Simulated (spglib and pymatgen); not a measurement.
An unreduced description of a crystal follows.

```
CELL_PARAMETERS angstrom
     -2.09564    -5.31708     1.01249
    -13.75233    -1.00432    -0.46605
     14.09937    -0.47533    -6.58603
ATOMIC_POSITIONS crystal
  Ba 0.25288 0.57193 0.61921
  Ba 0.45488 0.36993 0.11921
  Ba 0.95488 0.20713 0.45641
  Ba 0.75288 0.40913 0.95641
  Dy 0.92793 0.71560 0.43793
  Dy 0.64721 0.97319 0.41480
  Dy 0.27983 0.06346 0.63769
  Dy 0.42793 0.91536 0.13769
  Dy 0.77983 0.86370 0.93793
  Dy 0.56055 0.80587 0.66082
  Dy 0.06055 0.55985 0.91480
  Dy 0.14721 0.21921 0.16082
  Mn 0.00591 0.04552 0.84583
  Mn 0.50591 0.42948 0.72979
  Mn 0.70185 0.34958 0.34583
  Mn 0.20185 0.73354 0.22979
  O  0.32679 0.52713 0.39950
  O  0.17085 0.98649 0.70006
  O  0.82679 0.80375 0.17612
  O  0.16749 0.66199 0.87556
  O  0.45489 0.20918 0.45847
  O  0.25287 0.41120 0.95847
  O  0.04027 0.11707 0.20006
  O  0.82915 0.52713 0.39950
  O  0.87861 0.97531 0.89950
  O  0.54027 0.79257 0.37556
  O  0.38097 0.97531 0.89950
  O  0.95489 0.36786 0.11715
  O  0.66749 0.98649 0.70006
  O  0.03691 0.79257 0.37556
  O  0.88097 0.25193 0.67612
  O  0.32915 0.80375 0.17612
  O  0.37861 0.25193 0.67612
  O  0.75287 0.56988 0.61715
  O  0.67085 0.66199 0.87556
  O  0.53691 0.11707 0.20006
```

Question: Find the space group, the conventional cell and the occupied Wyckoff positions.

Answer: Orthorhombic, point group mmm, Pearson symbol oP36; the primitive cell holds 36 atoms. Sites, in one of the equivalent choices of origin:

Space group Pnma (No. 62); a = 12.517 Å, b = 5.804 Å, c = 7.214 Å, α = β = γ = 90.00°

```json
[
 {"atom": "Ba", "site": "4c", "symmetry": ".m.", "x": "0.1010", "y": "0.7500", "z": "0.0814"},
 {"atom": "Dy", "site": "4c", "symmetry": ".m.", "x": "0.2933", "y": "0.2500", "z": "0.1230"},
 {"atom": "Dy", "site": "4c", "symmetry": ".m.", "x": "0.0740", "y": "0.2500", "z": "0.4001"},
 {"atom": "Mn", "site": "4c", "symmetry": ".m.", "x": "0.1520", "y": "0.2500", "z": "0.8080"},
 {"atom": "O", "site": "8d", "symmetry": "1", "x": "0.4347", "y": "0.0017", "z": "0.1622"},
 {"atom": "O", "site": "8d", "symmetry": "1", "x": "0.2241", "y": "0.0012", "z": "0.3617"},
 {"atom": "O", "site": "4c", "symmetry": ".m.", "x": "0.1010", "y": "0.2500", "z": "0.0793"}
]
```

The structure is the DFT-relaxed one (GGA, GGA+U or r2SCAN) of Materials Project entry mp-541007. Analysis: spglib and pymatgen, 0.01 Å.
